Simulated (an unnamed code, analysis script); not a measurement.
**MnAs: non-collinear orders**

Aim: rank collinear and non-collinear patterns of moments in one cell of MnAs.

Program: the unnamed code. Level of theory: PBE, PAW set soft_1. Results are calculated unless marked as measured.

The experiments to compare with:

For MnAs, hexagonal NiAs-type (stoichiometric single crystal from earlier work, 0 K), “Tunable Second-Order Structural Transition in As-Deficient MnAs” (2024, arxiv:2408.07781) quotes earlier work: moment (saturation moment per Mn at 0 K, earlier single crystal) 3.4 ± 0.03 μB [literature value quoted from ref. [15]; 0 K value is necessarily extrapolated].

Most raw output is cut from this account.

The database entry behind the starting cell differs from later determinations by our own check (0.1 to 0.3 % short, probably kX units), so it need not match the best structure at ambient conditions.

## (1) The starting structure

It takes space group P6_3/mmc (No. 194, hexagonal). Conventional cell: a = 3.710 Å, b = 3.710 Å, c = 5.691 Å, α = 90.00°, β = 90.00°, γ = 120.00°. Nearest to Mn lie 6 As at 2.57 Å and 2 Mn at 2.85 Å. Nearest to As lie 6 Mn at 2.57 Å. Farther neighbours are not listed.

As a file:

```cif
data_structure
_symmetry_space_group_name_H-M 'P 1'
_symmetry_Int_Tables_number 1
_cell_length_a 3.7100
_cell_length_b 3.7100
_cell_length_c 11.3820
_cell_angle_alpha 90.000
_cell_angle_beta 90.000
_cell_angle_gamma 120.000
_cell_volume 135.67
loop_
_atom_site_label
_atom_site_type_symbol
_atom_site_fract_x
_atom_site_fract_y
_atom_site_fract_z
_atom_site_occupancy
Mn1 Mn 0.00000 0.00000 0.00000 1
Mn2 Mn 0.00000 0.00000 0.50000 1
Mn3 Mn 0.00000 0.00000 0.25000 1
Mn4 Mn 0.00000 0.00000 0.75000 1
As5 As 0.33333 0.66667 0.12500 1
As6 As 0.33333 0.66667 0.62500 1
As7 As 0.66667 0.33333 0.37500 1
As8 As 0.66667 0.33333 0.87500 1
```

The cell of this run holds 8 atoms, 4 of them with a starting moment; values «a cell» refer to the cell of the run in question.

## (2) Two spin channels first

First a free collinear run, to see which state the typed moments lead to.

input.yaml

```yaml
crystal:
  lattice:
    - [3.71, 0.0, 0.0]
    - [-1.855, 3.212954248, 0.0]
    - [0.0, 0.0, 11.382]
  atoms:
    - { symbol: Mn, position: [0.0, 0.0, 0.0], spin: 3.5 }
    - { symbol: Mn, position: [0.0, 0.0, 0.5], spin: 3.5 }
    - { symbol: Mn, position: [0.0, 0.0, 0.25], spin: 3.5 }
    - { symbol: Mn, position: [0.0, 0.0, 0.75], spin: 3.5 }
    - { symbol: As, position: [0.3333333333, 0.6666666667, 0.125] }
    - { symbol: As, position: [0.3333333333, 0.6666666667, 0.625] }
    - { symbol: As, position: [0.6666666667, 0.3333333333, 0.375] }
    - { symbol: As, position: [0.6666666667, 0.3333333333, 0.875] }
magnetization:
  spin_polarized: true
kpoints:
  mp_grid: { grid: [8, 8, 2] }
hamiltonian:
  xc: pbe
  pseudopotentials: { kind: paw, paw: { folder: soft_1 } }
scf:
  occupations: { method: fermi_dirac, width: 0.05 }
  max_iter: 120
  convergence: { dr2_threshold: 1.0e-08 }
  lower_state_search: "off"
output:
  write_density: true
  write_potential: true
  elf: true
  volumetric_format: npy
```

Launch:

```bash
$ dft run input.yaml --threads 2 --pin off --max-ram 5632MiB --backend cpu --events-out ev --progress --plain --runs-dir out
```

Run time: 17 s. Hardware: 2 threads of Arm Neoverse V1, shared host; peak memory 0.61 GiB; 33 s of CPU time.

Spin moment in the atom's sphere by atom:

| atom | spin moment in the atom's sphere (μB) |
| --- | --- |
| Mn1 | 3.14 |
| Mn2 | 3.14 |
| Mn3 | 3.14 |
| Mn4 | 3.14 |
| As5 | -0.13 |
| As6 | -0.13 |
| As7 | -0.13 |
| As8 | -0.13 |

Tables count atoms from 1; parts of the log count from 0.

The run ends ferromagnetic on the main sites, with smaller opposed moments on others, with a net moment of 12.5 μB a cell. Only this order was typed.

Spin density in the ac plane at fractional y = 0.000, with atoms of Mn within 0.2 Å of it.

Values in e/Å³, 24 rows by 14 columns, each cell a mean:
```
3.2 2.0 0.7 0.2 0.1 0.0 0.0 0.0 0.0 0.0 0.1 0.3 1.0 2.3
0.3 0.2 0.1 0.1 0.0 0.0 0.0 0.0 0.0 0.0 0.0 0.1 0.2 0.3
0.0 0.0 0.0 0.0 0.0 0.0 0.0 0.0 0.0 0.0 0.0 0.0 0.0 0.0
0.1 0.1 0.0 0.0 0.0 0.0 0.0 0.0 0.0 0.0 0.0 0.0 0.0 0.1
0.9 0.6 0.3 0.1 0.0 0.0 0.0 0.0 0.0 0.0 0.0 0.1 0.4 0.7
5.2 3.2 1.1 0.3 0.1 0.0 0.0 0.0 0.0 0.0 0.1 0.4 1.5 3.7
3.3 2.0 0.7 0.2 0.1 0.0 0.0 0.0 0.0 0.0 0.1 0.3 1.0 2.4
0.3 0.3 0.1 0.1 0.0 0.0 0.0 0.0 0.0 0.0 0.0 0.1 0.2 0.3
0.0 0.0 0.0 0.0 0.0 0.0 0.0 0.0 0.0 0.0 0.0 0.0 0.0 0.0
0.1 0.1 0.0 0.0 0.0 0.0 0.0 0.0 0.0 0.0 0.0 0.0 0.0 0.1
1.0 0.6 0.3 0.1 0.0 0.0 0.0 0.0 0.0 0.0 0.0 0.1 0.4 0.7
5.2 3.2 1.1 0.3 0.1 0.0 0.0 0.0 0.0 0.0 0.1 0.4 1.5 3.7
3.3 2.0 0.8 0.2 0.1 0.0 0.0 0.0 0.0 0.0 0.1 0.3 1.0 2.4
0.3 0.2 0.1 0.1 0.0 0.0 0.0 0.0 0.0 0.0 0.0 0.1 0.1 0.3
0.0 0.0 0.0 0.0 0.0 0.0 0.0 0.0 0.0 0.0 0.0 0.0 0.0 0.0
0.1 0.0 0.0 0.0 0.0 0.0 0.0 0.0 0.0 0.0 0.0 0.0 0.0 0.0
1.0 0.7 0.3 0.1 0.0 0.0 0.0 0.0 0.0 0.0 0.0 0.2 0.4 0.8
5.2 3.2 1.1 0.3 0.1 0.0 0.0 0.0 0.0 0.0 0.1 0.4 1.4 3.7
3.3 2.0 0.7 0.2 0.1 0.0 0.0 0.0 0.0 0.0 0.1 0.3 1.0 2.4
0.3 0.2 0.1 0.0 0.0 0.0 0.0 0.0 0.0 0.0 0.0 0.1 0.1 0.2
0.0 0.0 0.0 0.0 0.0 0.0 0.0 0.0 0.0 0.0 0.0 0.0 0.0 0.0
0.1 0.1 0.0 0.0 0.0 0.0 0.0 0.0 0.0 0.0 0.0 0.0 0.0 0.1
1.0 0.7 0.3 0.1 0.0 0.0 0.0 0.0 0.0 0.0 0.0 0.1 0.4 0.8
5.3 3.2 1.1 0.3 0.1 0.0 0.0 0.0 0.0 0.0 0.1 0.4 1.5 3.8
```
Columns run along a (3.7 Å), rows up along c (11.4 Å). Atoms in or near the plane, at fractional coordinates: Mn at (0.00, 0.00), Mn at (0.00, 0.50), Mn at (0.00, 0.25), Mn at (0.00, 0.75).

Valence density in the ac plane at fractional y = 0.000, with atoms of Mn within 0.2 Å of it. It is the smooth field of the valence electrons, not physical close to the nuclei.

Values in e/Å³, 24 rows by 14 columns, each cell a mean:
```
15  9  3  1  0  0  0  0  0  0  0  1  4 11
 2  1  1  0  0  0  0  0  0  0  0  0  1  1
 0  0  0  0  0  0  0  0  0  0  0  0  0  0
 0  0  0  0  0  0  0  0  0  0  0  0  0  0
 5  3  1  0  0  0  0  0  0  0  0  1  1  3
23 14  5  1  0  0  0  0  0  0  0  1  6 17
15  9  3  1  0  0  0  0  0  0  0  1  4 11
 2  1  1  0  0  0  0  0  0  0  0  0  1  1
 0  0  0  0  0  0  0  0  0  0  0  0  0  0
 0  0  0  0  0  0  0  0  0  0  0  0  0  0
 5  3  1  0  0  0  0  0  0  0  0  1  1  3
23 14  5  1  0  0  0  0  0  0  0  1  6 17
15 10  3  1  0  0  0  0  0  0  0  1  4 11
 1  1  1  0  0  0  0  0  0  0  0  0  1  1
 0  0  0  0  0  0  0  0  0  0  0  0  0  0
 0  0  0  0  0  0  0  0  0  0  0  0  0  0
 5  3  1  0  0  0  0  0  0  0  0  1  2  4
23 14  5  1  0  0  0  0  0  0  0  1  6 17
15  9  3  1  0  0  0  0  0  0  0  1  4 11
 1  1  1  0  0  0  0  0  0  0  0  0  1  1
 0  0  0  0  0  0  0  0  0  0  0  0  0  0
 0  0  0  0  0  0  0  0  0  0  0  0  0  0
 5  3  1  0  0  0  0  0  0  0  0  1  2  4
23 15  5  1  0  0  0  0  0  0  0  1  7 17
```
Columns run along a (3.7 Å), rows up along c (11.4 Å). Atoms in or near the plane, at fractional coordinates: Mn at (0.00, 0.00), Mn at (0.00, 0.50), Mn at (0.00, 0.25), Mn at (0.00, 0.75).

ELF in the ac plane at fractional y = 0.000, with atoms of Mn within 0.2 Å of it. It is the smooth field of the valence electrons, not physical close to the nuclei.

Ten even steps from '0' (0.16) to '9' (0.76), each cell a mean:
```
86300122210147
21013566652001
11246766776321
00135666665210
43101445431014
98510011100268
86300122210147
21013566652001
11246766776321
00135666665210
43101345431014
98510011100268
86300122210147
21013566652001
11246766776321
00135666665210
53101344431024
98510111100268
86300122210147
21013566652001
11246766776321
00135666665210
43101345431024
98510111100268
```
Columns run along a (3.7 Å), rows up along c (11.4 Å). Atoms in or near the plane, at fractional coordinates: Mn at (0.00, 0.00), Mn at (0.00, 0.50), Mn at (0.00, 0.25), Mn at (0.00, 0.75).

## (3) The same state on a denser mesh

Levels at the Fermi energy are partly filled, so moments and energy differences can hang on the k-mesh, and the state is solved again on a denser one.

input.yaml, the sections that differ from step 2:

```yaml
crystal:
  lattice:
    - [3.71, 0.0, 0.0]
    - [-1.855, 3.212954248, 0.0]
    - [0.0, 0.0, 11.382]
  atoms:
    - { symbol: Mn, position: [0.0, 0.0, 0.0], spin: 3.14 }
    - { symbol: Mn, position: [0.0, 0.0, 0.5], spin: 3.14 }
    - { symbol: Mn, position: [0.0, 0.0, 0.25], spin: 3.14 }
    - { symbol: Mn, position: [0.0, 0.0, 0.75], spin: 3.14 }
    - { symbol: As, position: [0.3333333333, 0.6666666667, 0.125] }
    - { symbol: As, position: [0.3333333333, 0.6666666667, 0.625] }
    - { symbol: As, position: [0.6666666667, 0.3333333333, 0.375] }
    - { symbol: As, position: [0.6666666667, 0.3333333333, 0.875] }
kpoints:
  mp_grid: { grid: [12, 12, 4] }
basis:
  ecutwfc: 420.0
checkpoint:
  read: start
  write: ck
  compress: false
  write_wavefunctions: false
  write_every: 100000
# magnetization, hamiltonian, scf: as in step 2
# output: removed
```

Launch:

```bash
$ dft run input.yaml --threads 4 --pin off --max-ram 11264MiB --backend cpu --events-out ev --progress --plain --runs-dir out
```

Elapsed: 15 s, on 4 threads; peak memory 1.1 GiB; 60 s of CPU time.

Spin moment in the atom's sphere by atom:

| atom | spin moment in the atom's sphere (μB) |
| --- | --- |
| Mn1 | 3.14 |
| Mn2 | 3.14 |
| Mn3 | 3.14 |
| Mn4 | 3.14 |
| As5 | -0.13 |
| As6 | -0.13 |
| As7 | -0.13 |
| As8 | -0.13 |

The run ends ferromagnetic on the main sites, with smaller opposed moments on others, with a net moment of 12.5 μB a cell, against 12.5 μB on the first mesh.

Signs and angles in the names of the patterns follow the order of the magnetic atoms in the input, which need not be their order in space.

In the spinor runs that follow the search for lower states is off.

## (4) Start: ferro

The parallel pattern comes first.

input.yaml, the sections that differ from step 3:

```yaml
crystal:
  lattice:
    - [3.71, 0.0, 0.0]
    - [-1.855, 3.212954248, 0.0]
    - [0.0, 0.0, 11.382]
  atoms:
    - { symbol: Mn, position: [0.0, 0.0, 0.0], spin: 3.14, spin_axis: [0.0, 0.0, 1.0] }
    - { symbol: Mn, position: [0.0, 0.0, 0.5], spin: 3.14, spin_axis: [0.0, 0.0, 1.0] }
    - { symbol: Mn, position: [0.0, 0.0, 0.25], spin: 3.14, spin_axis: [0.0, 0.0, 1.0] }
    - { symbol: Mn, position: [0.0, 0.0, 0.75], spin: 3.14, spin_axis: [0.0, 0.0, 1.0] }
    - { symbol: As, position: [0.3333333333, 0.6666666667, 0.125] }
    - { symbol: As, position: [0.3333333333, 0.6666666667, 0.625] }
    - { symbol: As, position: [0.6666666667, 0.3333333333, 0.375] }
    - { symbol: As, position: [0.6666666667, 0.3333333333, 0.875] }
magnetization:
  noncollinear: true
# kpoints, hamiltonian, scf, basis: as in step 3
# checkpoint: removed
```

Launch:

```bash
$ dft run input.yaml --threads 2 --pin off --max-ram 5632MiB --backend cpu --events-out ev --progress --plain --runs-dir out
```

It took 3.3 min on 2 threads; peak memory 1.9 GiB; 6.6 min of CPU time.

It ends ferromagnetic; the largest site carries 3.14 μB.

Spin moment in the atom's sphere by atom:

| atom | x (μB) | y (μB) | z (μB) | size |
| --- | --- | --- | --- | --- |
| Mn1 | 0.00 | 0.00 | 3.14 | 3.14 |
| Mn2 | 0.00 | 0.00 | 3.14 | 3.14 |
| Mn3 | 0.00 | 0.00 | 3.14 | 3.14 |
| Mn4 | 0.00 | 0.00 | 3.14 | 3.14 |
| As5 | 0.00 | 0.00 | -0.13 | 0.13 |
| As6 | 0.00 | 0.00 | -0.13 | 0.13 |
| As7 | 0.00 | 0.00 | -0.13 | 0.13 |
| As8 | 0.00 | 0.00 | -0.13 | 0.13 |

## (5) Start: random 1

Random directions favour no pattern, so the moments can find one that was not thought of.

input.yaml, the sections that differ from step 4:

```yaml
crystal:
  lattice:
    - [3.71, 0.0, 0.0]
    - [-1.855, 3.212954248, 0.0]
    - [0.0, 0.0, 11.382]
  atoms:
    - { symbol: Mn, position: [0.0, 0.0, 0.0], spin: 3.14, spin_axis: [-0.409307, -0.685388, 0.602254] }
    - { symbol: Mn, position: [0.0, 0.0, 0.5], spin: 3.14, spin_axis: [0.459451, -0.680636, 0.570648] }
    - { symbol: Mn, position: [0.0, 0.0, 0.25], spin: 3.14, spin_axis: [0.908814, 0.222765, 0.352751] }
    - { symbol: Mn, position: [0.0, 0.0, 0.75], spin: 3.14, spin_axis: [-0.208654, 0.958698, -0.193292] }
    - { symbol: As, position: [0.3333333333, 0.6666666667, 0.125] }
    - { symbol: As, position: [0.3333333333, 0.6666666667, 0.625] }
    - { symbol: As, position: [0.6666666667, 0.3333333333, 0.375] }
    - { symbol: As, position: [0.6666666667, 0.3333333333, 0.875] }
output:
  write_density: true
  write_potential: true
  elf: true
  volumetric_format: npy
# kpoints, hamiltonian, scf, basis, magnetization: as in step 4
```

Wall time 34 min (2 threads); peak memory 3.4 GiB.

It ends ferromagnetic; the largest site carries 3.14 μB.

Spin moment in the atom's sphere by atom:

| atom | x (μB) | y (μB) | z (μB) | size |
| --- | --- | --- | --- | --- |
| Mn1 | 1.60 | 0.29 | 2.69 | 3.14 |
| Mn2 | 1.60 | 0.29 | 2.69 | 3.14 |
| Mn3 | 1.60 | 0.29 | 2.69 | 3.14 |
| Mn4 | 1.60 | 0.29 | 2.69 | 3.14 |
| As5 | -0.06 | -0.01 | -0.11 | 0.13 |
| As6 | -0.06 | -0.01 | -0.11 | 0.13 |
| As7 | -0.06 | -0.01 | -0.11 | 0.13 |
| As8 | -0.06 | -0.01 | -0.11 | 0.13 |

## (6) Start: collinear ++--

input.yaml, the sections that differ from step 5:

```yaml
crystal:
  lattice:
    - [3.71, 0.0, 0.0]
    - [-1.855, 3.212954248, 0.0]
    - [0.0, 0.0, 11.382]
  atoms:
    - { symbol: Mn, position: [0.0, 0.0, 0.0], spin: 3.14, spin_axis: [0.0, 0.0, 1.0] }
    - { symbol: Mn, position: [0.0, 0.0, 0.5], spin: 3.14, spin_axis: [0.0, 0.0, 1.0] }
    - { symbol: Mn, position: [0.0, 0.0, 0.25], spin: 3.14, spin_axis: [0.0, 0.0, -1.0] }
    - { symbol: Mn, position: [0.0, 0.0, 0.75], spin: 3.14, spin_axis: [0.0, 0.0, -1.0] }
    - { symbol: As, position: [0.3333333333, 0.6666666667, 0.125] }
    - { symbol: As, position: [0.3333333333, 0.6666666667, 0.625] }
    - { symbol: As, position: [0.6666666667, 0.3333333333, 0.375] }
    - { symbol: As, position: [0.6666666667, 0.3333333333, 0.875] }
# kpoints, hamiltonian, scf, basis, magnetization: as in step 5
# output: removed
```

It took 3.1 min on 2 threads; peak memory 1.9 GiB; 6.2 min of CPU time.

It ends antiferromagnetic; the largest site carries 2.98 μB.

Spin moment in the atom's sphere by atom:

| atom | x (μB) | y (μB) | z (μB) | size |
| --- | --- | --- | --- | --- |
| Mn1 | 0.00 | 0.00 | 2.98 | 2.98 |
| Mn2 | 0.00 | 0.00 | 2.98 | 2.98 |
| Mn3 | 0.00 | 0.00 | -2.98 | 2.98 |
| Mn4 | 0.00 | 0.00 | -2.98 | 2.98 |
| As5 | 0.00 | 0.00 | 0.00 | 0.00 |
| As6 | 0.00 | 0.00 | 0.00 | 0.00 |
| As7 | 0.00 | 0.00 | 0.00 | 0.00 |
| As8 | 0.00 | 0.00 | 0.00 | 0.00 |

## (7) Start: collinear +-+-

input.yaml, the sections that differ from step 6:

```yaml
crystal:
  lattice:
    - [3.71, 0.0, 0.0]
    - [-1.855, 3.212954248, 0.0]
    - [0.0, 0.0, 11.382]
  atoms:
    - { symbol: Mn, position: [0.0, 0.0, 0.0], spin: 3.14, spin_axis: [0.0, 0.0, 1.0] }
    - { symbol: Mn, position: [0.0, 0.0, 0.5], spin: 3.14, spin_axis: [0.0, 0.0, -1.0] }
    - { symbol: Mn, position: [0.0, 0.0, 0.25], spin: 3.14, spin_axis: [0.0, 0.0, 1.0] }
    - { symbol: Mn, position: [0.0, 0.0, 0.75], spin: 3.14, spin_axis: [0.0, 0.0, -1.0] }
    - { symbol: As, position: [0.3333333333, 0.6666666667, 0.125] }
    - { symbol: As, position: [0.3333333333, 0.6666666667, 0.625] }
    - { symbol: As, position: [0.6666666667, 0.3333333333, 0.375] }
    - { symbol: As, position: [0.6666666667, 0.3333333333, 0.875] }
# kpoints, hamiltonian, scf, basis, magnetization: as in step 6
```

Wall time 3.4 min (2 threads); peak memory 1.9 GiB; 6.8 min of CPU time.

It ends antiferromagnetic; the largest site carries 3.06 μB.

Spin moment in the atom's sphere by atom:

| atom | x (μB) | y (μB) | z (μB) | size |
| --- | --- | --- | --- | --- |
| Mn1 | 0.00 | 0.00 | 3.06 | 3.06 |
| Mn2 | 0.00 | 0.00 | -3.06 | 3.06 |
| Mn3 | 0.00 | 0.00 | 3.06 | 3.06 |
| Mn4 | 0.00 | 0.00 | -3.06 | 3.06 |
| As5 | 0.00 | 0.00 | -0.12 | 0.12 |
| As6 | 0.00 | 0.00 | 0.12 | 0.12 |
| As7 | 0.00 | 0.00 | 0.00 | 0.00 |
| As8 | 0.00 | 0.00 | 0.00 | 0.00 |

## (8) Start: 90 degrees in a plane

input.yaml, the sections that differ from step 7:

```yaml
crystal:
  lattice:
    - [3.71, 0.0, 0.0]
    - [-1.855, 3.212954248, 0.0]
    - [0.0, 0.0, 11.382]
  atoms:
    - { symbol: Mn, position: [0.0, 0.0, 0.0], spin: 3.14, spin_axis: [1.0, 0.0, 0.0] }
    - { symbol: Mn, position: [0.0, 0.0, 0.5], spin: 3.14, spin_axis: [0.0, 1.0, 0.0] }
    - { symbol: Mn, position: [0.0, 0.0, 0.25], spin: 3.14, spin_axis: [-1.0, 0.0, 0.0] }
    - { symbol: Mn, position: [0.0, 0.0, 0.75], spin: 3.14, spin_axis: [0.0, -1.0, 0.0] }
    - { symbol: As, position: [0.3333333333, 0.6666666667, 0.125] }
    - { symbol: As, position: [0.3333333333, 0.6666666667, 0.625] }
    - { symbol: As, position: [0.6666666667, 0.3333333333, 0.375] }
    - { symbol: As, position: [0.6666666667, 0.3333333333, 0.875] }
# kpoints, hamiltonian, scf, basis, magnetization: as in step 7
```

Elapsed: 9.9 min, on 2 threads; peak memory 1.9 GiB.

It ends antiferromagnetic; the largest site carries 3.06 μB.

## (9) Start: random 2

input.yaml, the sections that differ from step 8:

```yaml
crystal:
  lattice:
    - [3.71, 0.0, 0.0]
    - [-1.855, 3.212954248, 0.0]
    - [0.0, 0.0, 11.382]
  atoms:
    - { symbol: Mn, position: [0.0, 0.0, 0.0], spin: 3.14, spin_axis: [0.489956, 0.639897, 0.592009] }
    - { symbol: Mn, position: [0.0, 0.0, 0.5], spin: 3.14, spin_axis: [-0.348126, 0.051267, -0.936045] }
    - { symbol: Mn, position: [0.0, 0.0, 0.25], spin: 3.14, spin_axis: [0.859236, 0.054501, 0.508669] }
    - { symbol: Mn, position: [0.0, 0.0, 0.75], spin: 3.14, spin_axis: [0.941437, -0.219491, 0.255971] }
    - { symbol: As, position: [0.3333333333, 0.6666666667, 0.125] }
    - { symbol: As, position: [0.3333333333, 0.6666666667, 0.625] }
    - { symbol: As, position: [0.6666666667, 0.3333333333, 0.375] }
    - { symbol: As, position: [0.6666666667, 0.3333333333, 0.875] }
# kpoints, hamiltonian, scf, basis, magnetization: as in step 8
```

Wall time 56 min (2 threads); peak memory 3.3 GiB.

The run was cut off at the time left to it in the session, and no result is taken from it.

## (10) Ranking

The last two columns average e·e over the pairs of the two nearest shells of magnetic atoms: 1 is parallel, −1 opposed.

The states reached:

| start | final state | energy (meV/magnetic atom) | net moment (μB/cell) | mean moment (μB) | least moment (μB) | typed angles to the first (deg) | final angles to the first (deg) | triple product of the first three | mean cosine, nearest magnetic neighbours | second shell |
| --- | --- | --- | --- | --- | --- | --- | --- | --- | --- | --- |
| ferro | ferromagnetic | 0 | 12.48 | 3.141 | 3.141 | 0 0 0 | 0 0 0 | 0 | 1 | 1 |
| random 1 | ferromagnetic | 0 | 12.48 | 3.141 | 3.141 | 52 108 133 | 0 0 0 | 0 | 1 | 1 |
| collinear ++-- | antiferromagnetic | 66.29 | 0 | 2.985 | 2.985 | 0 180 180 | 0 180 180 | 0 | -1 | 1 |
| collinear +-+- | antiferromagnetic | 13.12 | 0 | 3.062 | 3.062 | 180 0 180 | 180 0 180 | 0 | 0 | 1 |
| 90 degrees in a plane | antiferromagnetic | 13.12 | 0 | 3.062 | 3.062 | 90 180 90 | 180 180 0 | 0 | 0 | 1 |

## (11) Results

```yaml
lowest_state_found: ferromagnetic
mean_cosine_between_nearest_magnetic_neighbours_there: 1.0
net_moment_of_the_lowest_state: 12.5 μB a cell
mean_moment_in_the_lowest_state: 3.14 μB
```

In words: The lowest state found is ferromagnetic, reached from the start «ferro», 13.1 meV a magnetic atom under the next one (antiferromagnetic). 2 of the 5 converged starts end within 0.1 meV of the lowest. 2 starts left the typed angles, so their energies belong to the state reached. No result came from «random 2». Without spin–orbit coupling only the angles between moments count. Only the listed patterns were tried. The 6 spinor runs took 1.8 h of wall time, added up. Computed site moments are spin alone, inside a sphere; measured ones hold the orbital part and are lowered by fluctuations. Energies are free energies at a smearing of 0.05 eV, and with partly filled levels differences shift, at times strongly, as the smearing goes to zero. In doubt: the program's search for lower states was switched off, so a lower magnetic state than those reached may exist.

Calculation against experiment:

| quantity | measured | PBE, PAW set soft_1 |
| --- | --- | --- |
| moment (Mn) (μB) | 3.4 | 3.14 (-7.6 %) |

Measured values from arxiv:2408.07781 (2024).

Verdict: The moment is off by -7.6 %. No cell relaxation is part of this session.

[Logs and program files are shortened in this print: banners, set-up blocks, solver, clock and traceback lines can be left out without a mark of their own.]

[Logs are printed without paths, hosts, clocks, repeated set-up lines and the standing remarks that a program may print on its own settings, such as how far it seeks lower states.]

[Hosts, paths, dates, database ids (printed as entryN), source tags and the programs' standing remarks are cut or masked in the printed files.]
